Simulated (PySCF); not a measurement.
Gas-phase reaction: 2 GeCl₃ + Cl₂ → 2 GeCl₄

Energies from PySCF (xtb for GFN2), thermal terms from the rigid-rotor harmonic-oscillator model, ideal gas at 1 bar. † marks an energy on the PBE0/def2-TZVP geometry and frequencies; other levels use their own. MP2 freezes the core. 6-31G* has spherical d functions here. Open shells (unrestricted): GeCl₃ (multiplicity 2); the rest are closed-shell singlets. GFN2 has no spin-polarisation term. B3LYP is the form with VWN-RPA correlation. Ge: all electrons, no relativistic terms. GeCl₃: computed as isolated molecules; such fragments, hydroxides, amides, oligomers or adducts are transient or little studied in the gas. MP2 isn't extrapolated to the basis-set limit; its ΔH°(298 K) is -583.5 kJ in def2-SVP and -573.2 kJ in def2-TZVPP. The harmonic model lacks anharmonicity and excited electronic states, which grow with temperature; levels with a mode under 35 cm⁻¹ are left out.

```json
[
 {"level": "B3LYP/6-31G*", "ΔE electronic, kJ": "-466", "ΔH°(298 K), kJ": "-460", "ΔS°(298 K), J/K": "-200", "ΔG°(600 K), kJ": "-341"},
 {"level": "GFN2-xTB", "ΔE electronic, kJ": "-357", "ΔH°(298 K), kJ": "-352", "ΔS°(298 K), J/K": "-191", "ΔG°(600 K), kJ": "-238"},
 {"level": "M06-2X/def2-TZVP†", "ΔE electronic, kJ": "-521", "ΔH°(298 K), kJ": "-516", "ΔS°(298 K), J/K": "-197", "ΔG°(600 K), kJ": "-399"},
 {"level": "MP2/def2-SVP†", "ΔE electronic, kJ": "-589", "ΔH°(298 K), kJ": "-584", "ΔS°(298 K), J/K": "-197", "ΔG°(600 K), kJ": "-466"},
 {"level": "PBE/def2-TZVP†", "ΔE electronic, kJ": "-461", "ΔH°(298 K), kJ": "-455", "ΔS°(298 K), J/K": "-197", "ΔG°(600 K), kJ": "-338"},
 {"level": "PBE0/def2-TZVP", "ΔE electronic, kJ": "-499", "ΔH°(298 K), kJ": "-494", "ΔS°(298 K), J/K": "-197", "ΔG°(600 K), kJ": "-377"},
 {"level": "LDA/def2-TZVP†", "ΔE electronic, kJ": "-515", "ΔH°(298 K), kJ": "-510", "ΔS°(298 K), J/K": "-197", "ΔG°(600 K), kJ": "-393"},
 {"level": "ωB97M-V/def2-TZVP†", "ΔE electronic, kJ": "-523", "ΔH°(298 K), kJ": "-517", "ΔS°(298 K), J/K": "-197", "ΔG°(600 K), kJ": "-400"},
 {"level": "ωB97X-V/def2-TZVP†", "ΔE electronic, kJ": "-542", "ΔH°(298 K), kJ": "-536", "ΔS°(298 K), J/K": "-197", "ΔG°(600 K), kJ": "-419"}
]
```
ΔH° is lowest at MP2/def2-SVP† and highest at GFN2-xTB. No reference value is set beside these.
